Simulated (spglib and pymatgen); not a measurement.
Nd(Sn₂Rh)₂ in Pnma

```cif
data_Nd4Rh8Sn16
_chemical_formula_sum 'Nd4 Sn16 Rh8'
_space_group_name_H-M_alt 'Pnma'
_space_group_IT_number 62
_space_group_name_Hall '-P 2ac 2n'
_cell_length_a 18.53412
_cell_length_b 4.48891
_cell_length_c 7.22018
_cell_angle_alpha 90.000
_cell_angle_beta 90.000
_cell_angle_gamma 90.000
loop_
_space_group_symop_operation_xyz
  'x, y, z'
  '-x, -y, -z'
  '-x+1/2, -y, z+1/2'
  'x+1/2, y, -z+1/2'
  'x+1/2, -y+1/2, -z+1/2'
  '-x+1/2, y+1/2, z+1/2'
  '-x, y+1/2, -z'
  'x, -y+1/2, z'
loop_
_atom_site_label
_atom_site_type_symbol
_atom_site_symmetry_multiplicity
_atom_site_Wyckoff_symbol
_atom_site_fract_x
_atom_site_fract_y
_atom_site_fract_z
_atom_site_occupancy
Nd1 Nd 4 c 0.35827 0.25000 0.49834 1
Sn1 Sn 4 c 0.19569 0.25000 0.27728 1
Sn2 Sn 4 c 0.43342 0.25000 0.02359 1
Sn3 Sn 4 c 0.18151 0.25000 0.69657 1
Sn4 Sn 4 c 0.03166 0.25000 0.13144 1
Rh1 Rh 4 c 0.21248 0.75000 0.48335 1
Rh2 Rh 4 c 0.03421 0.25000 0.74765 1
```

Problem. Do the factor-group analysis of the Γ-point phonons.

Solution. Point group mmm, 28 atoms in the primitive cell, 84 modes. Γ = 14Ag + 7B1g + 14B2g + 7B3g + 7Au + 14B1u + 7B2u + 14B3u. Acoustic: B1u + B2u + B3u. IR active: 13B1u + 6B2u + 13B3u. Raman active: 14Ag + 7B1g + 14B2g + 7B3g. Silent: 7Au. (Labels as in phonopy's character tables, standard setting.)

The structure is the DFT-relaxed one (GGA, GGA+U or r2SCAN) of Materials Project entry mp-669722. Worked out with spglib and pymatgen to 0.01 Å.
